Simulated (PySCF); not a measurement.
Cl2F2HMoN, multiplicity 1. Atoms are numbered in the order given.

```xyz
7

Mo     0.0000     0.0000     0.1256
N      0.0000     0.0000     1.8216
H      0.0000     0.0000     2.8478
F      1.8192     0.0000    -0.2998
F     -1.8192     0.0000    -0.2998
Cl     0.0000     2.2410    -0.4552
Cl     0.0000    -2.2410    -0.4552
```

Geometry optimised at PBE-D3(BJ)/def2-SVP. The spin state was assumed, not searched. The structure was generated by enumeration; whether it is a known compound was not checked. The def2 effective core potentials stand for the cores of Mo; spin–orbit coupling is left out.

All values below come from CAM-B3LYP/def2-TZVP in PySCF.

Computed frontier levels, gap, dipole moment and polarisability:
- highest occupied level: -10.59 eV
- lowest empty level: -3.79 eV
- orbital gap: 6.80 eV
- dipole moment: 3.31 D
- quadrupole, principal values (traceless, Buckingham form, about the centre of nuclear charge): -10.36, -6.72, 17.08 D·Å
- mean static polarisability: 77.3 bohr³ (11.45 Å³)
- polarisability, principal values: 58.2, 68.7, 105.0 bohr³
